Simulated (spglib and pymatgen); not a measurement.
An unreduced description of a crystal follows.

```cif
data_Nb8Ni2P2
_chemical_formula_sum 'Nb8 Ni2 P2'
_space_group_name_H-M_alt 'P 1'
_space_group_IT_number 1
_cell_length_a 7.93167
_cell_length_b 10.04542
_cell_length_c 6.16435
_cell_angle_alpha 127.854
_cell_angle_beta 38.997
_cell_angle_gamma 99.454
loop_
_space_group_symop_operation_xyz
  'x, y, z'
loop_
_atom_site_label
_atom_site_type_symbol
_atom_site_fract_x
_atom_site_fract_y
_atom_site_fract_z
_atom_site_occupancy
Nb1 Nb 0.94057 0.05085 0.64659 1
Nb2 Nb 0.44057 0.05085 0.82573 1
Nb3 Nb 0.11587 0.87555 0.79983 1
Nb4 Nb 0.43673 0.55469 0.82957 1
Nb5 Nb 0.93673 0.55469 0.65811 1
Nb6 Nb 0.61587 0.87555 0.97129 1
Nb7 Nb 0.11203 0.37939 0.80367 1
Nb8 Nb 0.61203 0.37939 0.98281 1
Ni1 Ni 0.02630 0.21512 0.06470 1
Ni2 Ni 0.52630 0.21512 0.56470 1
P1 P 0.52630 0.71512 0.56470 1
P2 P 0.02630 0.71512 0.06470 1
```

Q: What is the symmetry of this crystal? Give space group, standard cell and sites.

A: Tetragonal, point group 4/mmm, Pearson symbol tP12; the primitive cell holds 12 atoms. Sites, in one of the equivalent choices of origin:

Space group P4/mcc (No. 124); a = b = 6.1643 Å, c = 4.9912 Å, α = β = γ = 90.00°

```json
[
 {"atom": "Nb", "site": "8m", "symmetry": "m..", "x": "0.3396", "y": "0.1643", "z": "0.0000"},
 {"atom": "Ni", "site": "2a", "symmetry": "422", "x": "0.0000", "y": "0.0000", "z": "0.2500"},
 {"atom": "P", "site": "2c", "symmetry": "422", "x": "0.5000", "y": "0.5000", "z": "0.2500"}
]
```

Structure: Materials Project mp-1103609, relaxed with DFT. Worked out with spglib and pymatgen to 0.01 Å.
